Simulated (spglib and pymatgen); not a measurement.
**La(In₂Ni)₃ structure problem**

```
CELL_PARAMETERS angstrom
      4.42332     0.00000     0.00000
      0.00000     7.64971     0.00000
      0.00000     0.00000    11.96898
ATOMIC_POSITIONS crystal
  La 0.50000 0.50000 0.67728
  La 0.00000 0.00000 0.32272
  In 0.00000 0.70697 0.83754
  In 0.00000 0.29303 0.83754
  In 0.50000 0.79303 0.16246
  In 0.50000 0.20697 0.16246
  In 0.00000 0.80162 0.58398
  In 0.00000 0.19838 0.58398
  In 0.50000 0.69838 0.41602
  In 0.50000 0.30162 0.41602
  In 0.00000 0.50000 0.25164
  In 0.50000 0.00000 0.74836
  In 0.00000 0.00000 0.01167
  In 0.50000 0.50000 0.98833
  Ni 0.50000 0.00000 0.53300
  Ni 0.00000 0.50000 0.46700
  Ni 0.00000 0.32784 0.06432
  Ni 0.00000 0.67216 0.06432
  Ni 0.50000 0.17216 0.93568
  Ni 0.50000 0.82784 0.93568
```

Task: Give the reciprocal lattice vectors (with 2π) and the volume of the Brillouin zone.

Result: rows in 1/Å:
```
1.4205  0.0000  0.0000
0.0000  0.8214  0.0000
0.0000  0.0000  0.5250
```

Zone volume 0.6125 Å⁻³.

Task: Reduce the Γ-centred 10×6×4 Monkhorst–Pack mesh by symmetry and time reversal: how many points are left?

Result: 72 of 240.

Coordinates from mp-607848 of the Materials Project (computed, not measured). By spglib and pymatgen, symprec 0.01 Å.
